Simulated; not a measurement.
W (bcc), cell W54, begun in the crystal structure [in the run: it stayed crystalline; mean temperature 295 K (target 300 K)]; MD at a mean temperature of 295 K and a mean pressure of 0.0 GPa, 12.0 ps sampled (in preparation the cell's shape was held), k-points: one point, (1/4, 1/4, 1/4), no spin polarisation or spin-orbit coupling.

Prepared at the same level. The single k-point off the zone centre breaks the cell's symmetry and adds a spurious shear stress. On the run's last frame a denser k-mesh moved the forces by 0.090 eV/Å rms, the static pressure by -0.17 GPa and the free energy by 4 meV/atom, which is about how far such values are converged. Warnings of the run: stress scf threshold loose, symmetry auto disabled.

Predict the W-W-W angle; coordination of W (bonds up to W-W 2.98 Å); density; first peak of g(r); volume per atom from the program with PBE.


The W-W-W angle comes out as mean 102°, spread 36°, most frequent near 70°, the coordination of W (bonds up to W-W 2.98 Å) comes out as 8.00 (8-fold 100 %) and the density comes out as 18.81 g/cm³. The first peak of g(r) comes out as 2.76 Å, height 9.1. The volume per atom is 16.2 Å³.
